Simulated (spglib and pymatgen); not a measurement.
Total pair distribution g(r) of the ideal crystal, all pairs weighted alike, broadened by a Gaussian of σ = 0.08 Å:

(r (Å), g(r)): (2.2, 0.00); (2.3, 0.01); (2.4, 0.15); (2.5, 1.20); (2.6, 2.63); (2.7, 1.73); (2.8, 1.28); (2.9, 1.47); (3.0, 2.33); (3.1, 3.47); (3.2, 2.80); (3.3, 1.28); (3.4, 0.45); (3.5, 0.62); (3.6, 0.37); (3.7, 0.10); (3.8, 0.50); (3.9, 1.14); (4.0, 0.70); (4.1, 0.22); (4.2, 0.39); (4.3, 0.47); (4.4, 1.04); (4.5, 1.99); (4.6, 1.35); (4.7, 0.38); (4.8, 0.28); (4.9, 0.55); (5.0, 0.70); (5.1, 1.41); (5.2, 1.78); (5.3, 1.08); (5.4, 1.09); (5.5, 1.55); (5.6, 1.65); (5.7, 1.30); (5.8, 0.91); (5.9, 1.08); (6.0, 1.01)

Task: To which candidate does the pair distribution belong?
A. NdCd, Pm-3m (No. 221), a = b = c = 3.8446 Å, α = β = γ = 90.00°
B. NdZn3, Pnma (No. 62), a = 6.7271 Å, b = 4.4954 Å, c = 10.1969 Å, α = β = γ = 90.00°
C. ZnO, P6₃mc (No. 186), a = b = 3.2373 Å, c = 5.2221 Å, α = β = 90.00°, γ = 120.00°
D. ZnS, P6₃mc (No. 186), a = b = 3.8058 Å, c = 6.2380 Å, α = β = 90.00°, γ = 120.00°

Result: B, NdZn3, Pnma (No. 62), a = 6.7271 Å, b = 4.4954 Å, c = 10.1969 Å, α = β = γ = 90.00°

Other candidates: ZnS, DFT-relaxed, Materials Project mp-560588; ZnO, DFT-relaxed, Materials Project mp-2133; NdCd, DFT-relaxed, Materials Project mp-1059.

Coordinates from mp-1105669 of the Materials Project (computed, not measured). Worked out with spglib and pymatgen to 0.01 Å.
